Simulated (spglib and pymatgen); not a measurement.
Fe$_{3}$C in P6₃22

Space group P6₃22 (No. 182); a = b = 4.6619 Å, c = 4.3183 Å, α = β = 90.00°, γ = 120.00°

| atom | site | symmetry | x | y | z |
|---|---|---|---|---|---|
| Fe | 6g | .2. | 0.0000 | 0.3162 | 0.0000 |
| C | 2c | 3.2 | 0.3333 | 0.6667 | 0.2500 |

In a 2×2×2 supercell of the conventional cell, repeated periodically, the C atom at (0.3333, 0.6667, 0.2500) of the first cell is replaced by Sc; no atom relaxes.

Problem. Give the symmetry of the changed crystal and its independent sites.

Solution. Trigonal, point group 32 (order 6, from 12), Pearson symbol hP64. Geometry alone; nothing is said of energy. Sites in one of the equivalent settings:

Space group P312 (No. 149); a = b = 9.324 Å, c = 8.637 Å, α = β = 90.00°, γ = 120.00°

| atom | site | symmetry | x | y | z |
|---|---|---|---|---|---|
| Fe | 6l | 1 | 0.1752 | 0.1667 | 0.1250 |
| Fe | 6l | 1 | 0.1752 | 0.0086 | 0.3750 |
| Fe | 6l | 1 | 0.4914 | 0.3248 | 0.1250 |
| Fe | 6l | 1 | 0.4914 | 0.1667 | 0.3750 |
| Fe | 6l | 1 | 0.3333 | 0.0086 | 0.1250 |
| Fe | 6l | 1 | 0.3333 | 0.0086 | 0.6250 |
| Fe | 6l | 1 | 0.1752 | 0.6667 | 0.1250 |
| Fe | 6l | 1 | 0.1752 | 0.5086 | 0.3750 |
| C | 6l | 1 | 0.1667 | 0.3333 | 0.2500 |
| C | 2i | 3.. | 0.6667 | 0.3333 | 0.2500 |
| Sc | 1a | 3.2 | 0.0000 | 0.0000 | 0.0000 |
| C | 1b | 3.2 | 0.0000 | 0.0000 | 0.5000 |
| C | 3j | ..2 | 0.0000 | 0.5000 | 0.0000 |
| C | 3k | ..2 | 0.5000 | 0.5000 | 0.5000 |

The structure is the DFT-relaxed one (GGA, GGA+U or r2SCAN) of Materials Project entry mp-13154. (spglib and pymatgen; tolerance 0.01 Å.)
